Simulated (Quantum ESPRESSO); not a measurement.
```
CELL_PARAMETERS angstrom
      5.47544     0.00000     0.00000
     -2.73772     4.74187     0.00000
      0.00000     0.00000     4.18847
ATOMIC_POSITIONS crystal
  Sr 0.66667 0.33333 0.26353
  Sr 0.33333 0.66667 0.73647
  Mg 0.00000 0.00000 0.00000
  H  0.82346 0.64692 0.76525
  H  0.17654 0.35308 0.23475
  H  0.35308 0.17654 0.76525
  H  0.64692 0.82346 0.23475
  H  0.82346 0.17654 0.76525
  H  0.17654 0.82346 0.23475
```
Geometry: a computed entry of the Materials Project; it was not checked against measured cells. It is Sr2MgH6 in P-3m1; whether this form has been observed was not checked. Stability against distortions was not tested.

A lattice sum over point charges, one formal value an element (Sr +2, Mg +2, H -1), with no Sternheimer factor, costs far less than a self-consistent run. Taken along the main axis of each site's self-consistent tensor, it gives:

```json
[
 {"site": "Sr (atoms 1, 2)", "V along that axis, point charges (a.u.)": "-0.014"},
 {"site": "Mg (atom 3)", "V along that axis, point charges (a.u.)": "0.005"},
 {"site": "H (atoms 4, 5, 6, 7, 8, 9)", "V along that axis, point charges (a.u.)": "0.052"}
]
```

Q: How do the values of PBE PAW (JTH datasets; density from pw.x of a modified build of Quantum ESPRESSO, gradients reconstructed from it by a script) compare?

A: 
```tsv
site	Vzz, PAW (a.u.)	PAW over point charges
Sr	-0.347	26
Mg	0.103	21
H	0.032	0.6
```
  Cores are frozen. Against all-electron runs on small test molecules, this scheme's |Vzz| missed by −3 to +1 % on H. Sr, Mg had no test against all-electron runs.
